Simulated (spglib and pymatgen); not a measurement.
```cif
data_Eu2Mg2
_chemical_formula_sum 'Eu2 Mg2'
_space_group_name_H-M_alt 'P 1'
_space_group_IT_number 1
_cell_length_a 5.85051
_cell_length_b 4.10528
_cell_length_c 5.85327
_cell_angle_alpha 90.000
_cell_angle_beta 90.000
_cell_angle_gamma 90.000
loop_
_space_group_symop_operation_xyz
  'x, y, z'
loop_
_atom_site_label
_atom_site_type_symbol
_atom_site_fract_x
_atom_site_fract_y
_atom_site_fract_z
_atom_site_occupancy
Eu1 Eu 0.75000 0.00000 0.26791 1
Eu2 Eu 0.25000 0.00000 0.73209 1
Mg1 Mg 0.75000 0.50000 0.77389 1
Mg2 Mg 0.25000 0.50000 0.22611 1
```

Task: Reduce this cell to its standard setting and name the space group.

Result: Orthorhombic, point group mmm, Pearson symbol oP4; the primitive cell holds 4 atoms. Sites, in one of the equivalent choices of origin:

Space group Pmma (No. 51); a = 5.851 Å, b = 4.105 Å, c = 5.853 Å, α = β = γ = 90.00°

```tsv
atom	site	symmetry	x	y	z
Eu	2e	mm2	0.2500	0.0000	0.7321
Mg	2f	mm2	0.2500	0.5000	0.2261
```

Structure: Materials Project mp-1184410, relaxed with DFT. By spglib and pymatgen, symprec 0.01 Å.
